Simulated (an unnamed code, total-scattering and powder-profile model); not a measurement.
**CdFe₂Bi₂: reading the sample from its peak shapes and positions**

Space group I4/mmm (no. 139), a = 3.4724 Å, c = 19.3347 Å.

```csv
site,atom,x,y,z
4e,Bi,1/2,1/2,0.1369
2a,Cd,0,0,0
4d,Fe,0,1/2,1/4
```

A made-up structure: cell and coordinates come from a PBE relaxation of a made-up starting structure.

Simulated profile: kinematic lines, pseudo-Voigt shape with a Gaussian part from the instrument and a Lorentzian part 0.9λ/(D cos θ) + 4ε tan θ from the sample; no absorption or asymmetry.

Set-up: Mo Kα1+Kα2 X-rays, λ = 0.709319 Å (Kα1); 2° to 35° in steps of 0.02°; instrument width H² = U tan²θ + V tan θ + W with U = 0.00725, V = -0.0061, W = 0.00883 deg²; strongest peak 30000 counts, Poisson noise, background 5 % of it at low angle.

Reference scan (large, strain-free, randomly oriented crystallites), peaks as picked:

```tsv
2θ (°)	height	FWHM (°)
4.213	10.0	0.102
8.429	9.3	0.114
11.924	15.0	0.129
12.648	4.1	0.138
13.332	100.0	0.139
15.783	23.4	0.148
16.614	21.2	0.156
16.879	20.0	0.102
17.145	6.8	0.088
18.648	29.0	0.111
18.756	14.9	0.030
18.887	14.5	0.063
18.997	7.3	0.031
20.924	22.2	0.098
21.056	11.0	0.053
23.573	19.0	0.094
23.744	17.1	0.088
23.913	5.5	0.061
25.070	2.4	0.090
25.228	1.2	0.069
26.141	18.8	0.091
26.303	9.6	0.068
26.492	3.4	0.083
26.658	1.6	0.073
```

Second sample, same set-up:

```csv
2θ (°),height,FWHM (°)
4.212,11.0,0.107
8.428,9.7,0.125
11.926,15.1,0.141
12.649,4.2,0.144
13.335,100.0,0.152
15.787,21.9,0.168
16.618,20.4,0.178
16.883,19.0,0.120
17.145,7.0,0.076
18.651,26.2,0.205
18.883,14.3,0.052
20.928,18.7,0.219
23.578,15.9,0.302
23.741,14.9,0.088
25.077,1.9,0.151
26.144,14.5,0.128
26.297,8.3,0.051
26.486,3.3,0.069
26.840,2.1,0.077
27.175,19.8,0.140
27.337,10.5,0.057
28.498,6.0,0.127
28.670,3.2,0.075
29.138,11.2,0.134
```

Picked widths are read at half the prominence, so those of peaks with close neighbours or at the end of the range are artefacts.

With this source every line has a Kα2 partner of half the height 0.693° tan θ higher; where the pair is resolved both are picked and the widths read narrow. Widths of the Kα1 components of isolated lines, as a doublet fit would give them without noise (reference, second sample): 002 0.093° and 0.097°, 004 0.092° and 0.101°, 101 0.091° and 0.104°, 006 0.091° and 0.105°, 103 0.091° and 0.105°, 105 0.090° and 0.108°, 204 0.088° and 0.118°, 215 0.088° and 0.123°, 208 0.088° and 0.124°, 2 0 10 0.088° and 0.127°, 220 0.087° and 0.130°.

Q: Name the cause of the difference and estimate its size.

The peaks are wider. Take the Kα1 widths H, against H₀ of the reference:

| hkl | 2θ (°) | H (°) | H₀ (°) | β cos θ (10⁻³) | 4 sin θ |
| --- | --- | --- | --- | --- | --- |
| 002 | 4.20 | 0.097 | 0.093 | 0.153 | 0.147 |
| 004 | 8.42 | 0.101 | 0.092 | 0.303 | 0.293 |
| 101 | 11.91 | 0.104 | 0.091 | 0.423 | 0.415 |
| 006 | 12.64 | 0.105 | 0.091 | 0.450 | 0.440 |
| 103 | 13.32 | 0.105 | 0.091 | 0.477 | 0.464 |
| 105 | 15.78 | 0.108 | 0.090 | 0.562 | 0.549 |
| 204 | 25.07 | 0.118 | 0.088 | 0.890 | 0.868 |
| 215 | 28.50 | 0.123 | 0.088 | 1.011 | 0.984 |
| 208 | 29.13 | 0.124 | 0.088 | 1.032 | 1.006 |
| 2 0 10 | 31.87 | 0.127 | 0.088 | 1.127 | 1.098 |
| 220 | 33.58 | 0.130 | 0.087 | 1.183 | 1.156 |

With β = H − H₀²/H in radians, a Williamson–Hall line β cos θ = 0.9λ/D + 4ε sin θ has intercept 0.001×10⁻³ and slope 1.024×10⁻³, so no size broadening shows and ε ≈ 0.0010.

The simulation used microstrain 0.001.

The run (unnamed code, cell relaxation, PBE, spin-polarised, CdFe2Bi2, 5 atoms, k-mesh 9×9×9, cutoff 420 eV) took 5.4 min on 4 threads of Arm Neoverse V2, shared host.

[Logs are printed without paths, hosts, clocks, repeated set-up lines and the standing remarks that a program may print on its own settings, such as how far it seeks lower states.]

[A formula made up here can match a known compound.]
